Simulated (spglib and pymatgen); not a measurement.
```
ErWC2
1.0
    5.68157     0.00000     0.00000
    0.00000     3.34074     0.00000
    0.00000     0.00000    10.72323
Er W C
4 4 8
Direct
  0.58581   0.25000   0.36258
  0.41419   0.75000   0.63742
  0.91419   0.75000   0.86258
  0.08581   0.25000   0.13742
  0.90156   0.25000   0.61071
  0.09844   0.75000   0.38929
  0.59844   0.75000   0.11071
  0.40156   0.25000   0.88929
  0.65904   0.25000   0.74688
  0.34096   0.75000   0.25312
  0.84096   0.75000   0.24688
  0.15904   0.25000   0.75312
  0.22664   0.25000   0.48484
  0.77336   0.75000   0.51516
  0.27336   0.75000   0.98484
  0.72664   0.25000   0.01516
```

Q: Give the reciprocal lattice vectors (with 2π) and the volume of the Brillouin zone.

A: rows in 1/Å:
```
1.1059  0.0000  0.0000
0.0000  1.8808  0.0000
0.0000  0.0000  0.5859
```

Zone volume 1.219 Å⁻³.

Q: Reduce the Γ-centred 8×14×4 Monkhorst–Pack mesh by symmetry and time reversal: how many points are left?

A: 120 of 448.

Coordinates from mp-1188587 of the Materials Project (computed, not measured). Worked out with spglib and pymatgen to 0.01 Å.
